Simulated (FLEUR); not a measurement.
FLEUR run on RuO2 (P4_2/mnm, 6 atoms in the cell): self-consistent single point.

Computed with LDA (Perdew-Zunger), all-electron FLAPW (FLEUR), scalar-relativistic valence.

```xyz
6
Lattice="4.4327 0.0000 0.0000 0.0000 4.4327 0.0000 0.0000 0.0000 3.0768" Properties=species:S:1:pos:R:3 pbc="T T T"
Ru     2.2164     2.2164     1.5384
Ru     0.0000     0.0000     0.0000
O      3.5703     0.8624     1.5384
O      0.8624     3.5703     1.5384
O      1.3539     1.3539     0.0000
O      3.0788     3.0788     0.0000
```

Reference input (self-consistent single point, DFT, PBE, all-electron FLAPW (FLEUR), scalar-relativistic valence): Kmax = 4.7 1/bohr; GmaxXC = 18.8 1/bohr; xcFunctional = pbe; jspins = 1; l_soc = F; mode = gauss; fermiSmearingEnergy = 0.00367493 Htr; mesh (inpgen div1-3) = 6 6 9; inpgen gamma flag = true; Gmax = 18.8 1/bohr; numbands = 0; maxIterBroyd = 15. This run's input differs from it in these lines:

```diff
@@ -18,2 +18,3 @@
 &comp jspins=1 /
+&exco xctyp='pz' /
 &kpt div1=6 div2=6 div3=9 gamma=t /
@@ -30,3 +31,3 @@
       <coreElectrons ctail="T" frcor="F" kcrel="0" coretail_lmax="0"/>
-      <xcFunctional name="pbe" relativisticCorrections="F"/>
+      <xcFunctional name="pz" relativisticCorrections="F"/>
       <magnetism jspins="1"/>
```

Output (repeated stretches shortened):

```
 Iteration:     1   Distance:      36.86987378 me/bohr^3
 Iteration:     2   Distance:      31.01751906 me/bohr^3
 Iteration:     3   Distance:      14.49330111 me/bohr^3
 Iteration:     4   Distance:      14.48545027 me/bohr^3
 Iteration:     5   Distance:       2.24567288 me/bohr^3
   [... 11 lines left out ...]
 Iteration:    17   Distance:       0.00043675 me/bohr^3
 Iteration:    18   Distance:       0.00007154 me/bohr^3
 Iteration:    19   Distance:       0.00001540 me/bohr^3
 Iteration:    20   Distance:       0.00000379 me/bohr^3
 Reset of history
 Run finished successfully
 Stop message:
   Structural relaxation: new displacements generated

[file out, last iteration]
             iter=     21
[...]
          total density-effective poten   -1.5259330576E+04
          total charge density-energy d   -2.9083845551E+02
 Updated energy parameters for spin:           1
[...]
 fermi energy and band-weighting factors:

[...]
FERMIE:
          first approx. to ef    (T=0)  :   0.389570 htr   (energy of the highest occ. eigenvalue)
          number of occ. states  (T=0)  :       1304
          first approx. to seigv (T=0)  :  -9.596821 htr
          sum of weights of occ. states :  26.003086
          sum of semicore charge        :   0.000000 e
          fermi energy=   0.39001 har   work function= -10.61279 ev
          number of valence electrons=  52.00000
   [... lines left out ...]
          total moment                 =     0.00000
 Direct bandgap for spin            1 :    1.6637904818929128E-003  Htr
 ---->    free energy=                     -9353.9639672673 htr
   [... lines left out ...]
      extrapolation for T->0
 ---->    total electron energy=           -9353.9639672673 htr
 ***** TOTAL FORCES ON ATOMS *****
 TOTAL FORCE FOR ATOM TYPE=  1  X=  4.188   Y=  4.188   Z=  2.907
                       FX_TOT= 0.000000 FY_TOT= 0.000000 FZ_TOT= 0.000000
 TOTAL FORCE FOR ATOM TYPE=  2  X= -1.630   Y=  1.630   Z=  2.907
                       FX_TOT= 0.002421 FY_TOT=-0.002421 FZ_TOT= 0.000000
```

The run converged in 20 iterations. FLEUR gives forces in its relaxation mode, with a further iteration, so its stop message speaks of a relaxation. Against the reference run the largest force goes from 0.049 to 0.176 eV/Å.

The starting cell comes from a database of computed structures (which also holds hypothetical and non-ambient phases and stackings), without a prior relaxation at this level. Its lattice was rescaled by a random factor within 2.5 % of one. Spin polarisation is off. Values depend on the basis (sphere radii, cutoffs, local orbitals), which need not be converged. The log's line on a gap gives a spacing of levels on this mesh, which the program prints for metals too.

Cost on one core of a shared machine: roughly 7 min.
